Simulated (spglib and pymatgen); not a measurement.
Zr6CoBi2: a form to analyse

This cell was written in a non-standard basis with a shifted origin.

```cif
data_Bi2CoZr6
_chemical_formula_sum 'Bi2 Co1 Zr6'
_space_group_name_H-M_alt 'P 1'
_space_group_IT_number 1
_cell_length_a 13.70070
_cell_length_b 7.91010
_cell_length_c 8.71783
_cell_angle_alpha 116.980
_cell_angle_beta 38.207
_cell_angle_gamma 150.000
loop_
_space_group_symop_operation_xyz
  'x, y, z'
loop_
_atom_site_label
_atom_site_type_symbol
_atom_site_fract_x
_atom_site_fract_y
_atom_site_fract_z
_atom_site_occupancy
Bi1 Bi 0.03063 0.48676 0.45914 1
Bi2 Bi 0.36396 0.48676 0.45914 1
Co1 Co 0.19729 0.98676 0.95914 1
Zr1 Zr 0.59205 0.77628 0.95914 1
Zr2 Zr 0.93213 0.72160 0.45914 1
Zr3 Zr 0.19729 0.59200 0.95914 1
Zr4 Zr 0.69729 0.72160 0.45914 1
Zr5 Zr 0.46245 0.01708 0.45914 1
Zr6 Zr 0.80253 0.59200 0.95914 1
```

Find the space group, the conventional cell and the occupied Wyckoff positions.

Hexagonal, point group -6m2, Pearson symbol hP9; the primitive cell holds 9 atoms. Sites, in one of the equivalent choices of origin:

Space group P-62m (No. 189); a = b = 7.910 Å, c = 3.665 Å, α = β = 90.00°, γ = 120.00°

| atom | site | symmetry | x | y | z |
|---|---|---|---|---|---|
| Zr | 3g | m2m | 0.7652 | 0.7652 | 0.5000 |
| Zr | 3f | m2m | 0.0000 | 0.6052 | 0.0000 |
| Co | 1a | -62m | 0.0000 | 0.0000 | 0.0000 |
| Bi | 2d | -6.. | 0.3333 | 0.6667 | 0.5000 |

Structure: Materials Project mp-1206046, relaxed with DFT. Worked out with spglib and pymatgen to 0.01 Å.
